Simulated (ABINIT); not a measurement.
# Do energy and pressure agree? Two volumes of NaI (I4mm, 2 atoms in the cell)

```
CELL_PARAMETERS angstrom
      0.00000     3.24471     3.24471
      3.24471     0.00000     3.24471
      3.24471     3.24471     0.00000
ATOMIC_POSITIONS crystal
  Na 0.00771 0.00771 0.99229
  I  0.50000 0.50000 0.50000
```

Computed with LDA (PW92), norm-conserving pseudopotentials (PseudoDojo nc-sr-04 LDA standard) (plane waves; ABINIT 10.0.3).

Settings: pseudos = [Na.upf, I.upf]; ecut = 106 Ha; ixc = 7; occopt = 3; tsmear = 0.01 eV; ngkpt = 3 3 3; nshiftk = 1; shiftk = 0 0 0; potentials = PseudoDojo nc-sr-04 LDA standard; nband = 13. This cutoff ends a ladder whose last two steps agree within 1 meV/atom.

The second cell is the first with its lattice scaled by 0.98, at the same fractional positions.

The starting cell has typed, rounded lattice constants, without a prior relaxation at this level. Its lattice was rescaled by up to half a per cent. One atom was moved a little off its site on purpose.

| cell | volume (Å³/atom) | pressure (GPa) | F less the first cell's (meV/atom) |
|---|---|---|---|
| first | 34.1606 | -1.36 | 0.00 |
| second | 32.1517 | -0.42 | ? |

Problem. Estimate the energy of the second cell from the pressures, and the bulk modulus between the two volumes.

Solution. With P = −dF/dV, the trapezoid gives ΔF ≈ −(P₁ + P₂)/2 · ΔV = −(-0.890 GPa) · (-2.0089 Å³) = -11.16 meV/atom (1 eV/Å³ = 160.22 GPa). The modulus at fixed fractional positions is B = −ΔP/Δln V = 16 GPa, a mean over the interval; zero pressure lies outside it, so this is not the modulus at equilibrium. P(V) is curved, so the trapezoid lies high by about |ΔV|³·B·(1 + B′)/(12·V̄²) = 0.30 meV/atom for an assumed B′ = 4, which leaves -11.46 meV/atom. The runs gave -11.55 meV/atom, a miss of 0.09 meV/atom. Cases were kept where this miss is small, so the page shows the method and is no test of it.

Left out of this page: 15 runs of the series outside the window shown, repeating another row's setting, or not comparable.
